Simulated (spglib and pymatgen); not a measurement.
KRb₂IrF₆: one structure

A powder of KRb2IrF6 is cubic.

Simulated powder pattern, Cu Kα, λ = 1.54184 Å (kinematic, ideal powder, no thermal factors, no anomalous dispersion; the 18 strongest lines at most, above 1 %, up to 2θ = 90°):

| 2θ (°) | I/Imax (%) |
|---|---|
| 16.83 | 44 |
| 19.46 | 8.9 |
| 27.65 | 100 |
| 32.55 | 20 |
| 39.51 | 37 |
| 43.22 | 6.8 |
| 44.40 | 3.4 |
| 48.90 | 40 |
| 52.08 | 11 |
| 57.10 | 23 |
| 59.98 | 10.0 |
| 64.60 | 20 |
| 67.29 | 2.8 |
| 71.66 | 7.3 |
| 74.23 | 5.8 |
| 78.44 | 22 |
| 80.93 | 5.0 |
| 85.05 | 3.4 |

Index the lines and give the lattice centring and cell parameters.

With 1/d² = (h² + k² + l²)/a², the values of sin²θ stand in the ratios 3 : 4 : 8 : 11 : 16 : 19 : 20 : 24 : 27 : 32 : 35 : 40 : 43 : 48 : 51 : 56 : 59 : 64. Centring F, a = b = c = 9.1241 Å, α = β = γ = 90.00°. Lines: 16.83° (111), 19.46° (200), 27.65° (220), 32.55° (311), 39.51° (400), 43.22° (331), 44.40° (420), 48.90° (422), 52.08° (511)+(333), 57.10° (440), 59.98° (531), 64.60° (620), 67.29° (533), 71.66° (444), 74.23° (551)+(711), 78.44° (642), 80.93° (553)+(731), 85.05° (800). The structure behind the pattern has space group Fm-3m (No. 225); the lines alone need not fix it.

The structure is the DFT-relaxed one (GGA, GGA+U or r2SCAN) of Materials Project entry mp-1113764. By spglib and pymatgen, symprec 0.01 Å.
